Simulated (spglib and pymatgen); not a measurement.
```cif
data_Fe4Ge4Tm2
_chemical_formula_sum 'Tm2 Fe4 Ge4'
_space_group_name_H-M_alt 'I4/mmm'
_space_group_IT_number 139
_space_group_name_Hall '-I 4 2'
_cell_length_a 3.87318
_cell_length_b 3.87318
_cell_length_c 10.84693
_cell_angle_alpha 90.000
_cell_angle_beta 90.000
_cell_angle_gamma 90.000
loop_
_atom_site_label
_atom_site_type_symbol
_atom_site_symmetry_multiplicity
_atom_site_Wyckoff_symbol
_atom_site_fract_x
_atom_site_fract_y
_atom_site_fract_z
_atom_site_occupancy
Tm1 Tm 2 a 0.00000 0.00000 0.00000 1
Fe1 Fe 4 d 0.00000 0.50000 0.25000 1
Ge1 Ge 4 e 0.00000 0.00000 0.38702 1
```

### Question
How many optical modes are there at Γ, of which symmetry, and which show in IR and Raman spectra?

### Answer
Point group 4/mmm, 5 atoms in the primitive cell, 15 modes. Γ = A1g + B1g + 2Eg + 3A2u + 3Eu. Acoustic: A2u + Eu. IR active: 2A2u + 2Eu. Raman active: A1g + B1g + 2Eg. Silent: none. (Labels as in phonopy's character tables, standard setting.)

### Question
State what symmetry allows for the dielectric, piezoelectric and elastic tensors.

### Answer
```
Property                                                                                Value
------------------------  -------------------------------------------------------------------
Point group                                                                             4/mmm
Centre of inversion                                                                       yes
Chiral (Sohncke) group                                                                     no
Spontaneous polarisation                                                            forbidden
Dielectric tensor                                       2 independent; non-zero ε11, ε22, ε33
Piezoelectric tensor                                                                 all zero
Elastic tensor            6 independent; non-zero C11, C12, C13, C22, C23, C33, C44, C55, C66
```

(Cartesian frame: a along x, b in the xy plane; Voigt indices.)

Coordinates from mp-4660 of the Materials Project (computed, not measured). Worked out with spglib and pymatgen to 0.01 Å.
